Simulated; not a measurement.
# Preparing Rb2LiYF6 (Fm-3m) as a host crystal

Aim: the runs on the perfect crystal Rb2LiYF6 (Fm-3m) that a defect calculation needs first.

Calculated with an electronic-structure code; plane-wave PAW DFT, PBEsol; relaxation of the host's cell and atoms; PAW set soft_1, in the first sound run; inputs show where later runs differ.

## Step 1: Starting point

Symmetry: Fm-3m, No. 225, cubic system. The conventional cell has a = 8.713 Å, b = 8.713 Å, c = 8.713 Å, α = 90.00°, β = 90.00°, γ = 90.00°. Rb has 12 F at 3.08 Å nearest. Li has 6 F at 2.16 Å nearest. Y has 6 F at 2.19 Å nearest. F has 1 Li at 2.16 Å and 1 Y at 2.19 Å and 4 Rb at 3.08 Å nearest. Farther neighbours and most contacts between anions are not listed.

As a file:

```
Rb Li Y F
1.0
     0.00000    4.35663    4.35663
     4.35663    0.00000    4.35663
     4.35663    4.35663    0.00000
Rb Li Y F
2 1 1 6
Direct
  0.75000 0.75000 0.75000
  0.25000 0.25000 0.25000
  0.50000 0.50000 0.50000
  0.00000 0.00000 0.00000
  0.74819 0.25181 0.25181
  0.25181 0.25181 0.74819
  0.25181 0.74819 0.74819
  0.25181 0.74819 0.25181
  0.74819 0.25181 0.74819
  0.74819 0.74819 0.25181
```

## Step 2: Host cell relaxation

Cell and atoms are relaxed together, until forces and stress fall under their thresholds.

cell/input.yaml

```yaml
crystal:
  lattice:
    - [0.0, 4.356626, 4.356626]
    - [4.356626, 0.0, 4.356626]
    - [4.356626, 4.356626, 0.0]
  atoms:
    - { symbol: Rb, position: [0.75, 0.75, 0.75] }
    - { symbol: Rb, position: [0.25, 0.25, 0.25] }
    - { symbol: Li, position: [0.5, 0.5, 0.5] }
    - { symbol: "Y", position: [0.0, 0.0, 0.0] }
    - { symbol: F, position: [0.74819, 0.25181, 0.25181] }
    - { symbol: F, position: [0.25181, 0.25181, 0.74819] }
    - { symbol: F, position: [0.25181, 0.74819, 0.74819] }
    - { symbol: F, position: [0.25181, 0.74819, 0.25181] }
    - { symbol: F, position: [0.74819, 0.25181, 0.74819] }
    - { symbol: F, position: [0.74819, 0.74819, 0.25181] }
basis:
  ecutwfc: 420
  xc_grid: 2
hamiltonian:
  xc: pbesol
  pseudopotentials: { kind: paw, paw: { folder: soft_1 }, xc_functional: pbe }
kpoints:
  mp_grid: { grid: [6, 6, 6] }
scf:
  occupations: { method: fixed }
  max_iter: 100
relax:
  f_tol: 0.005
  max_steps: 60
  cell: {}
output:
  forces: true
  stress: true
checkpoint:
  write: "../cell.run"
  compress: false
  write_wavefunctions: false
  write_every: 100000
```

The run is started by

```
$ dft run input.yaml --threads 8 --pin off --max-ram 15073MiB --backend cpu --events-out ev --progress --plain --runs-dir out
```

Numbers of over 12 decimals in the logs are rounded to 6 here.

The log of the run:

```text
[... repeated set-up lines and file paths are left out, and long positions are rounded to six places ...]
Engine: dft, aarch64-unknown-linux-gnu
Pseudopotentials: kind: paw
Pseudopotential: Rb, paw, valence charge 9, recommended cutoff 420 eV (normal), soft_1/Rb.paw
Pseudopotential: Li, paw, valence charge 3, recommended cutoff 420 eV (normal), soft_1/Li.paw
Pseudopotential: Y, paw, valence charge 11, recommended cutoff 420 eV (normal), soft_1/Y.paw
Pseudopotential: F, paw, valence charge 7, recommended cutoff 420 eV (normal), soft_1/F.paw
Functional definition: PBEsol
  exchange = pbesol_x
  correlation = pbesol_c
Crystal: 10 atoms, lattice volume = 165.379 Å³
Basis set: ecut = 420 eV, 3215 PW (Γ), exchange–correlation on 90×90×90 points (8 copies of the dense FFT grid, shifted against one another)
Bands: 47, of which v1, the nominal top of the filled ones, is band 37 counted from 1 (36 counted from 0)
Symmetry: 48 space group operations
Space group: Fm-3m (ITA 225), of the structure as read, at distance tolerance 5.5e-5 Å
k-points: 16 of 216
Non-local potential: Rb, projectors of the file, l = 0: 3, l = 1: 2, l = 2: 2
Non-local potential: Li, projectors of the file, l = 0: 3, l = 1: 2, l = 2: 1
Non-local potential: Y, projectors of the file, l = 0: 3, l = 1: 2, l = 2: 2, l = 3: 1
Non-local potential: F, projectors of the file, l = 0: 2, l = 1: 2, l = 2: 1
PAW form: soft (Blöchl's): semilocal exchange-correlation on the pseudo side does not see the compensation charge
PAW frozen core: Rb, regenerated for the run's functional, and the local potential with it (the file was generated under x = pbe(κ = 0.804, μ = 0.219515), c = pbe(β = 0.066725))
PAW frozen core: Y, regenerated for the run's functional, and the local potential with it (the file was generated under x = pbe(κ = 0.804, μ = 0.219515), c = pbe(β = 0.066725))
PAW frozen core: F, regenerated for the run's functional, and the local potential with it (the file was generated under x = pbe(κ = 0.804, μ = 0.219515), c = pbe(β = 0.066725))
PAW one-centre angular grid: Rb, 110 points (default); XC on 64 Gauss nodes
PAW one-centre angular grid: Li, 110 points (default); XC on 64 Gauss nodes
PAW one-centre angular grid: Y, 590 points (default); XC on 64 Gauss nodes
PAW one-centre angular grid: F, 110 points (default); XC on 64 Gauss nodes
Initial density: superposition of atomic densities (chi_scale 0.1, normalization cell, long waves kept (reshape's long-wave potential 0.02 eV rms))
Initial wavefunctions: pseudopotential atomic-orbital guess
Functional: x = pbesol(κ = 0.804, μ = 0.123457), c = pbesol(β = 0.046)
SCF iter   1: F=—  HF=-15259.909248 eV  |F-HF|=—  |Δ(HF+E_count)|=         —  Δρ=1.47e-1  dr2=3.44e1  ethr=3.10e-3  ⟨swp⟩=4.8  Hψ=2456  notcnv=0  defer=102
preconditioner: auto → Resta (q_TF=auto, 2.386 Å⁻¹)  ε∞=3.9  [insulator: Δε(μ)=3.996 eV  Ē_g=13.183 eV  n_scr=26 (ndim 8)  ℏωp=22.4 eV  f_vac=0.000  ε∞_Penn≈3.9]
SCF iter   2: F=—  HF=-15252.434926 eV  |F-HF|=—  |Δ(HF+E_count)|=    7.47e0  Δρ=6.23e-2  dr2=4.07e0  ethr=3.10e-3  ⟨swp⟩=4.0  Hψ=1957  notcnv=0  defer=100
SCF iter   3: F=—  HF=-15251.534901 eV  |F-HF|=—  |Δ(HF+E_count)|=   9.00e-1  Δρ=1.76e-2  dr2=7.76e-1  ethr=3.10e-3  ⟨swp⟩=2.0  Hψ=1229  notcnv=0  defer=82
automatic band count: iteration 3 solves 46 bands in place of 47: the levels show a gap, and the empty bands left out lie too high to hold charge; the band table lists the bands solved (type scf.n_extra_bands for more)
SCF iter   4: F=—  HF=-15251.354782 eV  |F-HF|=—  |Δ(HF+E_count)|=   1.80e-1  Δρ=4.99e-3  dr2=5.01e-2  ethr=1.05e-3  ⟨swp⟩=2.1  Hψ=1483  notcnv=0  defer=90
SCF iter   5: F=—  HF=-15251.359426 eV  |F-HF|=—  |Δ(HF+E_count)|=   4.64e-3  Δρ=1.20e-3  dr2=2.22e-3  ethr=6.78e-5  ⟨swp⟩=2.4  Hψ=1287  notcnv=0  defer=80
automatic band count: iteration 5 solves 45 bands in place of 46: the levels show a gap, and the empty bands left out lie too high to hold charge; the band table lists the bands solved (type scf.n_extra_bands for more)
SCF iter   6: F=—  HF=-15251.360447 eV  |F-HF|=—  |Δ(HF+E_count)|=   1.02e-3  Δρ=3.15e-4  dr2=1.97e-4  ethr=3.00e-6  ⟨swp⟩=3.0  Hψ=1107  notcnv=0  defer=44
automatic band count: iteration 6 solves 42 bands in place of 45: the levels show a gap, and the empty bands left out lie too high to hold charge; the band table lists the bands solved (type scf.n_extra_bands for more)
SCF iter   7: F=—  HF=-15251.360495 eV  |F-HF|=—  |Δ(HF+E_count)|=   4.80e-5  Δρ=3.52e-5  dr2=3.60e-6  ethr=2.66e-7  ⟨swp⟩=2.0  Hψ=1081  notcnv=0  defer=43
SCF iter   8: F=—  HF=-15251.360595 eV  |F-HF|=—  |Δ(HF+E_count)|=   9.97e-5  Δρ=8.40e-6  dr2=1.63e-7  ethr=4.87e-9  ⟨swp⟩=2.1  Hψ=1177  notcnv=0  defer=37
SCF iter   9: F=-15251.360595 eV  HF=-15251.360595 eV  |F-HF|=1.06e-9  |Δ(HF+E_count)|=   4.79e-8  Δρ=2.22e-6  dr2=1.18e-8  ethr=1.35e-10  ⟨swp⟩=4.0  Hψ=2330  notcnv=0
SCF 1 converged in 9 iterations: F = -15251.360595 eV  dr2 = 1.18e-8
  greatest PAW one-centre occupation: 0.999 electrons in one spin orbital (limit 2), on the Li atom at site 2 (counted from 0), in its partial waves of l = 0
relax step   1: F+E_penalty+E_count = -15251.36059475 eV  Δ(F+E_penalty+E_count) = +0.000e0 eV  max|allowed force component| = 3.089e-1 eV/Å  Δτ_max = 0.0000 Å  P = -3.212 GPa  Ω = 165.379 Å³  (9 SCF iters, dr2 threshold 1.00e-7 eV, accepted)
[... the SCF cycles and remarks between the steps are left out from here to the last step ...]
relax step   2: F+E_penalty+E_count = -15251.46119877 eV  Δ(F+E_penalty+E_count) = -1.006e-1 eV  max|allowed force component| = 2.286e-1 eV/Å  Δτ_max = 0.0085 Å  P = +0.310 GPa  Ω = 156.702 Å³  energy of the carried Pulay correction = +1.484e-2 eV  (6 SCF iters, dr2 threshold 1.00e-6 eV, accepted)
relax step   3: F+E_penalty+E_count = -15251.47489981 eV  Δ(F+E_penalty+E_count) = -1.370e-2 eV  max|allowed force component| = 8.024e-3 eV/Å  Δτ_max = 0.0180 Å  P = -0.026 GPa  Ω = 155.393 Å³  energy of the carried Pulay correction = +1.715e-2 eV  (5 SCF iters, dr2 threshold 1.00e-6 eV, accepted)
relax step   4: F+E_penalty+E_count = -15251.47530161 eV  Δ(F+E_penalty+E_count) = -4.018e-4 eV  max|allowed force component| = 2.049e-4 eV/Å  Δτ_max = 0.0011 Å  P = +0.005 GPa  Ω = 155.189 Å³  energy of the carried Pulay correction = +1.751e-2 eV  (5 SCF iters, dr2 threshold 4.02e-9 eV, accepted)
relax step   5: F+E_penalty+E_count = -15251.46418470 eV  Δ(F+E_penalty+E_count) = +1.112e-2 eV  max|allowed force component| = 4.499e-4 eV/Å  Δτ_max = 0.0000 Å  P = -0.175 GPa  Ω = 155.189 Å³  stress off target by 1.75e-1 GPa  SCF on the basis re-selected at this cell (its energy is not comparable with the rows above)  (5 SCF iters)
relax step   6: F+E_penalty+E_count = -15251.46566880 eV  Δ(F+E_penalty+E_count) = -1.484e-3 eV  max|allowed force component| = 5.923e-4 eV/Å  Δτ_max = 0.0020 Å  P = +0.008 GPa  Ω = 154.531 Å³  energy of the carried Pulay correction = +1.138e-3 eV  (5 SCF iters, dr2 threshold 7.68e-8 eV, accepted)
iter 1 solved again at ethr=1.46e-8 eV; its pass at ethr=3.10e-3 eV (dr2=1.08e-5 eV) is discarded
SCF iter   1: F=—  HF=-15251.464206 eV  |F-HF|=—  |Δ(HF+E_count)|=         —  Δρ=3.78e-5  dr2=3.16e-7  ethr=1.46e-8  ⟨swp⟩=4.1  Hψ=5061  notcnv=0  defer=123
SCF iter   2: F=—  HF=-15251.464315 eV  |F-HF|=—  |Δ(HF+E_count)|=   1.08e-4  Δρ=1.64e-5  dr2=9.79e-8  ethr=4.27e-10  ⟨swp⟩=2.0  Hψ=1287  notcnv=0  defer=101
SCF iter   3: F=—  HF=-15251.464315 eV  |F-HF|=—  |Δ(HF+E_count)|=   5.25e-8  Δρ=7.23e-6  dr2=1.16e-8  ethr=1.32e-10  ⟨swp⟩=2.0  Hψ=878  notcnv=0  defer=101
SCF iter   4: F=—  HF=-15251.464315 eV  |F-HF|=—  |Δ(HF+E_count)|=   1.24e-8  Δρ=2.84e-7  dr2=2.06e-10  ethr=1.57e-11  ⟨swp⟩=2.0  Hψ=1066  notcnv=0  defer=101
SCF iter   5: F=-15251.464315 eV  HF=-15251.464315 eV  |F-HF|=7.28e-12  |Δ(HF+E_count)|=  2.00e-10  Δρ=7.67e-8  dr2=1.14e-11  ethr=1.00e-12  ⟨swp⟩=4.0  Hψ=2564  notcnv=0
SCF 7 converged in 5 iterations: F = -15251.464315 eV  dr2 = 1.14e-11
relax step   7: F+E_penalty+E_count = -15251.46431469 eV  Δ(F+E_penalty+E_count) = +1.354e-3 eV  max|allowed force component| = 4.967e-4 eV/Å  Δτ_max = 0.0000 Å  P = -0.003 GPa  Ω = 154.531 Å³  stress off target by 2.97e-3 GPa  SCF on the basis re-selected at this cell (its energy is not comparable with the rows above)  (5 SCF iters)
basis re-selected at this cell: Δ(F+E_penalty+E_count) = +1.354e-3 eV, ΔP = -0.011 GPa vs the last step (what re-selecting the basis moved, of the pressure what is left beyond the Pulay correction that the steps carried, after the strain that the cell walked [...]
SCF converged after 5 iterations
Free energy (F): -15251.464315 eV
Harris-Foulkes:  -15251.464315 eV  (|F-HF|=7.28e-12)
Internal energy: -15251.464315 eV  (E = F + TS)
E sigma→0 (E₀):  -15251.464315 eV
Fermi energy:    2.357838 eV
--- Per-component energies (eV) ---
  E_band       = -518.024917
  E_kinetic    = 1884.289429
  E_local      = -5328.054911  (includes V_loc(G=0)·N_el)
  E_nonlocal   = 909.626789
  E_hartree    = 1828.551167
  E_xc         = -892.460210
  E_vxc        = -1068.307133  (∫ρ·V_xc dr)
  E_paw        = -9120.674081  (= ΣΔE_a)
  E_vpaw       = -572.685733  (= ΣTr[D̂ρ^β])
  E_aug_tail   = 0.004384  (compensation charges beyond the density's cutoff)
  E_ewald      = -4533.397652
  E_core_change = 0.650772  (= ΣΔE_core)
  E_smearing   = -0.000000  (= −TS)
  E_closure    = 0.000000  (closes the sum)
  Σ components = -15251.464315   (vs F -15251.464315, Δ=0.00e0)
--- Forces (eV/Å), atoms counted from 1 ---
  atom   1  Rb    -0.00000000    -0.00000000    -0.00000000
  atom   2  Rb     0.00000000     0.00000000     0.00000000
  atom   3  Li     0.00000000    -0.00000000    -0.00000000
  atom   4  Y      0.00000000     0.00000000     0.00000000
  atom   5  F      0.00049668     0.00000000    -0.00000000
  atom   6  F      0.00000000     0.00000000     0.00049668
  atom   7  F     -0.00049668    -0.00000000     0.00000000
  atom   8  F      0.00000000     0.00049668    -0.00000000
  atom   9  F     -0.00000000    -0.00049668    -0.00000000
  atom  10  F     -0.00000000    -0.00000000    -0.00049668
  max |Σ_I F_I| component: 3.25e-18 eV/Å
--- Stress (GPa, compression-positive) ---
       -0.002971      -0.000000      -0.000000
       -0.000000      -0.002971      -0.000000
       -0.000000      -0.000000      -0.002971
  P = ⅓ Tr σ = -0.0030 GPa (-0.030 kbar)
--- Relaxed structure (5 steps of the walk, 5 accepted, 2 SCFs on fresh bases) ---
  F+E_penalty+E_count = -15251.46431469 eV   max|allowed force component| = 4.967e-4 eV/Å   (the final SCF, on the basis selected at the relaxed cell)
  cell:  # Å, volume = 154.5313 Å³
    - [0, 4.259208, 4.259208]
    - [4.259208, 0, 4.259208]
    - [4.259208, 4.259208, 0]
  atoms:
    - { symbol: Rb, position: [0.75, 0.75, 0.75] }
    - { symbol: Rb, position: [0.25, 0.25, 0.25] }
    - { symbol: Li, position: [0.5, 0.5, 0.5] }
    - { symbol: Y, position: [0, 2.2646515375931096e-19, -1.518063118606366e-19] }
    - { symbol: F, position: [0.746730, 0.253270, 0.253270] }
    - { symbol: F, position: [0.253270, 0.253270, 0.746730] }
    - { symbol: F, position: [0.253270, 0.746730, 0.746730] }
    - { symbol: F, position: [0.253270, 0.746730, 0.253270] }
    - { symbol: F, position: [0.746730, 0.253270, 0.746730] }
    - { symbol: F, position: [0.746730, 0.746730, 0.253270] }
```

Run time: 5 s. Hardware: 8 threads of Arm Neoverse V2, shared host; peak memory 0.72 GiB; 33 s of CPU time.

Step by step:

```csv
step,energy less that of the first step (eV),largest force component (eV/Å),pressure (GPa),volume (Å³)
1,0.0000,0.3089,-3.21,165.38
2,-0.1006,0.2286,0.31,156.70
3,-0.1143,0.0080,-0.03,155.39
4,-0.1147,0.0002,0.00,155.19
5,-0.1036,0.0004,-0.18,155.19
6,-0.1051,0.0006,0.01,154.53
7*,-0.1037,0.0005,0.00,154.53
```

Relaxation steps marked * repeat the geometry before them on a plane-wave basis chosen anew for their cell, so energy and pressure can jump there. The log counts 2 steps on a newly chosen plane-wave basis, not all of them marked here; energy and pressure can jump at such steps.

Forces are held to the 48 operations that the run works with; a distortion that breaks them can't arise in this run.

```csv
"conventional cell, symmetrised",before,after,change
a (Å),8.713,8.518,-2.2 %
b (Å),8.713,8.518,-2.2 %
c (Å),8.713,8.518,-2.2 %
volume (Å³/atom),16.54,15.45,-6.6 %
```

The atoms that moved most (Å, as changes of fractional coordinates times the final cell):

```csv
atom,dx,dy,dz,length
F6,0.000,0.000,0.012,0.012
F5,0.012,0.000,0.000,0.012
F8,0.000,0.012,0.000,0.012
F7,-0.012,0.000,0.000,0.012
F10,0.000,0.000,-0.012,0.012
F9,0.000,-0.012,0.000,0.012
```

Numbers from this step:

* pressure: -0.002971 GPa

The relaxation ends with a largest force component of 5.0e-4 eV/Å and a pressure of 0.00 GPa.

(Continued in part 2 of 3.)

[Logs are printed without paths, hosts, clocks, repeated set-up lines and the standing remarks that a program may print on its own settings, such as how far it seeks lower states.]

[Hosts, paths, dates, database ids (printed as entryN), source tags and the programs' standing remarks are cut or masked in the printed files.]

[Runs of the host that timed out are not shown.]

[For some hosts the program warned that the k-mesh of the response run may be too coarse for force constants and the static dielectric constant; such warnings are not always shown.]
